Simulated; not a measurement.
A set of related cells and their band gap.

Cell A: a slab of HfO2 (P4₂/nmc) cut along (101), 18 atoms, rectangular cell of 6.38 × 3.60 Å (23.0 Å²), symmetry P2₁/m, 7.6 Å thick under 16 Å of vacuum, in-plane vectors held at the crystal's; planes from bottom to top: (O2 | Hf2 | O2) × 3; all atoms within 0.5 Å of the crystal's sites, in a cell too small to show a reconstruction; spin state with PBE: run without spin, k-point mesh 4×6×1.
```xyz
18
Lattice="6.3800 0.0000 0.0000 0.0000 3.6044 0.0000 0.0000 0.0000 23.7492" Properties=species:S:1:pos:R:3 pbc="T T T"
O      3.1752     1.8022     8.0926
O      5.9548     0.0000     8.2665
Hf     5.0703     1.8022     8.8924
Hf     2.0317     0.0000     9.0440
O      5.2928     1.8022    10.9939
O      1.0797     1.8022     9.5572
O      3.8650     0.0000     9.8825
O      1.7106     0.0000    11.2329
Hf     0.8007     1.8022    11.7910
Hf     4.1010     0.0000    11.9582
O      1.0368     1.8022    13.8667
O      3.1911     1.8022    12.5163
O      5.9889     0.0000    12.7553
O      3.8220     0.0000    14.1920
Hf     2.8700     1.8022    14.7052
Hf     6.2115     0.0000    14.8568
O      5.3269     1.8022    15.4827
O      1.7266     0.0000    15.6566
```

Cell B: a slab of HfO2 (P4₂/nmc) cut along (101), 36 atoms, rectangular cell of 6.38 × 3.60 Å (23.0 Å²), symmetry P2₁/m, 16.5 Å thick under 16 Å of vacuum, in-plane vectors held at the crystal's; planes from bottom to top: (O2 | Hf2 | O2) × 6; all atoms within 0.5 Å of the crystal's sites, in a cell too small to show a reconstruction; spin state with PBE: run without spin, k-point mesh 4×6×1.
```
CELL_PARAMETERS angstrom
      6.38001     0.00000     0.00000
      0.00000     3.60443     0.00000
      0.00000     0.00000    32.67148
ATOMIC_POSITIONS crystal
  O  0.49462 0.50000 0.24816
  O  0.93298 0.00000 0.25417
  Hf 0.79041 0.50000 0.27297
  Hf 0.31057 0.00000 0.27736
  O  0.82766 0.50000 0.33678
  O  0.16817 0.50000 0.29371
  O  0.59976 0.00000 0.30289
  O  0.26038 0.00000 0.34521
  Hf 0.12124 0.50000 0.36274
  Hf 0.63106 0.00000 0.36571
  O  0.15648 0.50000 0.42685
  O  0.49459 0.50000 0.38261
  O  0.92538 0.00000 0.39157
  O  0.58449 0.00000 0.43706
  Hf 0.44769 0.50000 0.45403
  Hf 0.95410 0.00000 0.45536
  O  0.47976 0.50000 0.51761
  O  0.82053 0.50000 0.47263
  O  0.24605 0.00000 0.48239
  O  0.90529 0.00000 0.52737
  Hf 0.77172 0.50000 0.54464
  Hf 0.27813 0.00000 0.54597
  O  0.80044 0.50000 0.60843
  O  0.14133 0.50000 0.56294
  O  0.56934 0.00000 0.57315
  O  0.23123 0.00000 0.61739
  Hf 0.09476 0.50000 0.63429
  Hf 0.60458 0.00000 0.63726
  O  0.12606 0.50000 0.69711
  O  0.46544 0.50000 0.65479
  O  0.89816 0.00000 0.66322
  O  0.55765 0.00000 0.70629
  Hf 0.41525 0.50000 0.72264
  Hf 0.93541 0.00000 0.72703
  O  0.79284 0.50000 0.74583
  O  0.23120 0.00000 0.75184
```

Cell C: a slab of HfO2 (P4₂/nmc) cut along (101), 48 atoms, rectangular cell of 6.38 × 3.60 Å (23.0 Å²), symmetry P2₁/m, 22.4 Å thick under 16 Å of vacuum, in-plane vectors held at the crystal's; planes from bottom to top: (O2 | Hf2 | O2) × 8; all atoms within 0.5 Å of the crystal's sites, in a cell too small to show a reconstruction; spin state with PBE: run without spin, k-point mesh 4×6×1.
```xyz
48
Lattice="6.3800 0.0000 0.0000 0.0000 3.6044 0.0000 0.0000 0.0000 38.6197" Properties=species:S:1:pos:R:3 pbc="T T T"
O      3.1578     1.8022     8.1078
O      5.9573     0.0000     8.3089
Hf     5.0439     1.8022     8.9211
Hf     1.9802     0.0000     9.0611
O      5.2827     1.8022    11.0059
O      1.0752     1.8022     9.5957
O      3.8276     0.0000     9.8963
O      1.6592     0.0000    11.2787
Hf     0.7767     1.8022    11.8560
Hf     4.0242     0.0000    11.9472
O      0.9990     1.8022    13.9503
O      3.1525     1.8022    12.4978
O      5.9015     0.0000    12.7968
O      3.7229     0.0000    14.2839
Hf     2.8564     1.8022    14.8448
Hf     6.0782     0.0000    14.8751
O      3.0573     1.8022    16.9166
O      5.2307     1.8022    15.4428
O      1.5578     0.0000    15.7675
O      5.7656     0.0000    17.2470
Hf     4.9166     1.8022    17.8155
Hf     1.7420     0.0000    17.8364
O      5.1033     1.8022    19.8834
O      0.8953     1.8022    18.4053
O      3.6001     0.0000    18.7362
O      1.4281     0.0000    20.2144
Hf     0.5815     1.8022    20.7833
Hf     3.7868     0.0000    20.8041
O      0.7656     1.8022    22.8522
O      2.9378     1.8022    21.3726
O      5.6461     0.0000    21.7031
O      3.4728     0.0000    23.1769
Hf     2.6252     1.8022    23.7446
Hf     5.8471     0.0000    23.7749
O      2.8019     1.8022    25.8229
O      4.9805     1.8022    24.3358
O      1.3244     0.0000    24.6694
O      5.5509     0.0000    26.1219
Hf     4.6792     1.8022    26.6724
Hf     1.5467     0.0000    26.7637
O      4.8758     1.8022    28.7233
O      0.6642     1.8022    27.3409
O      3.4207     0.0000    27.6137
O      1.2482     0.0000    29.0239
Hf     0.3432     1.8022    29.5586
Hf     3.6595     0.0000    29.6985
O      2.7462     1.8022    30.3107
O      5.5456     0.0000    30.5118
```

Cell D: HfO2 (P4₂/nmc), 6 atoms in the cell, a perfect crystal on lattice vectors that match the other cells', k-point mesh 4×6×7 on the run's own vectors.

Plane-wave PAW calculations with the program, its default PAW set, cutoff 420 eV, 500 eV for r2SCAN. The structures are at rest with PBE, within the held lattices; other levels are single points on them. Neutral cells; Fermi-Dirac smearing of at most 0.05 eV in the solids, energies taken to zero width. The lattices are those relaxed with PBE, so at other levels the solids can be strained, which adds to the spread. Larger cells are relaxed from a start prepared with the learned potential CHGNet, on a coarser mesh till forces fall under 0.03 eV/Å, which some starts already meet. Cells are local rest points, mostly with their start's symmetry. The runs are scalar-relativistic, without spin-orbit coupling. Values are for these cell sizes. A dispersion term ran beside these levels; it doesn't touch the electrons. Gaps are highest filled to lowest empty Kohn-Sham level on the run's k-point mesh, states of defects and surfaces included; edges off the mesh make the true gap smaller, and under 0.08 eV counts as none.

Q: Predict the band gap (eV) of each cell with PBE.

A: 
```
cell   PBE
----  ----
A     4.27
B     4.22
C     4.21
D     4.67
```

With PBE the value is lowest for C and highest for D.

Q: And at the other levels?

A: 
```
cell  r2SCAN
----  ------
A       4.78
B       4.74
C       4.73
D       5.20
```

With r2SCAN the value is lowest for C and highest for D.
